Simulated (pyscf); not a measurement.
7 gas-phase steps of one pattern: four-centre exchange on the singlet surface, Br–H + Ge–O or Cl–H + Ge–O or Cl–H + O–Si or F–H + Ge–O or F–H + O–Si broken and Br–Ge + H–O or Cl–Ge + H–O or Cl–Si + H–O or F–Ge + H–O or F–Si + H–O formed. Optimised with ωB97X-D3(BJ)/def2-SVP in PySCF. Electronic energies in eV, from the separated reactants; ΔE‡ at ωB97M-D3(BJ)/def2-TZVP, beside the barrier at PBE/def2-TZVP on the same structures. Rows were drawn at random from the steps of this pattern with a verified saddle, stable references and no exit in the data more than 5 kcal/mol lower.

| row | step | ΔE‡(PBE) | ΔE‡ |
|---|---|---|---|
| 1 | H₃Si–O–GeH₃ (SMILES [SiH3][O][GeH3]) + HBr (SMILES Br) -> HO–SiH₃ (SMILES O[SiH3]) + H₃Ge–Br (SMILES [GeH3][Br]) | 0.32 | 0.42 |
| 2 | HCl (SMILES Cl) + HO–GeH₂–Cl (SMILES [OH][GeH2][Cl]) → Cl–GeH₂–Cl (SMILES [Cl][GeH2][Cl]) + H₂O (SMILES O) | 0.43 | ? |
| 3 | HO–SiH₂–O–SiH₃ (SMILES O[SiH2]O[SiH3]) + HF (SMILES F) → HO–SiH₂–F (SMILES O[SiH2]F) + HO–SiH₃ (SMILES O[SiH3]) | 0.53 | 0.67 |
| 4 | HCl (SMILES Cl) + HO–GeH(Cl)–Cl (SMILES [OH][GeH]([Cl])[Cl]) -> Cl–GeH(Cl)–Cl (SMILES [Cl][GeH]([Cl])[Cl]) + H₂O (SMILES O) | 0.39 | 0.53 |
| 5 | HF (SMILES F) + HO–GeH(F)–F (SMILES [OH][GeH]([F])[F]) → F–GeH(F)–F (SMILES [F][GeH]([F])[F]) + H₂O (SMILES O) | 0.20 | 0.35 |
| 6 | HO–SiH₂–O–SiH₃ (SMILES O[SiH2]O[SiH3]) + HCl (SMILES Cl) → H₃Si–O–SiH₂–Cl (SMILES [SiH3]O[SiH2]Cl) + H₂O (SMILES O) | 0.69 | 0.75 |
| 7 | HCl (SMILES Cl) + HO–SiH(Cl)–Cl (SMILES O[SiH](Cl)Cl) → Cl–SiH(Cl)–Cl (SMILES Cl[SiH](Cl)Cl) + H₂O (SMILES O) | 0.77 | 0.92 |

Q: Fit ΔE‡ = a + b·ΔE‡(PBE) to the other rows and predict row 2.

A: Over the 6 complete rows the means are +0.48 (ΔE‡(PBE)) and 0.61 (ΔE‡); least squares gives b = 0.96 and a = 0.14 eV, with residuals of 0.03 eV (root mean square; largest 0.05, row 6). For row 2: 0.14 + 0.96 × (+0.43) = 0.55 eV. The computed barrier is 0.58 eV, 0.03 over the line. The line follows the complete rows closely. Each barrier is that of the saddle found. Elements up to Kr have no core potential and no relativistic terms here.
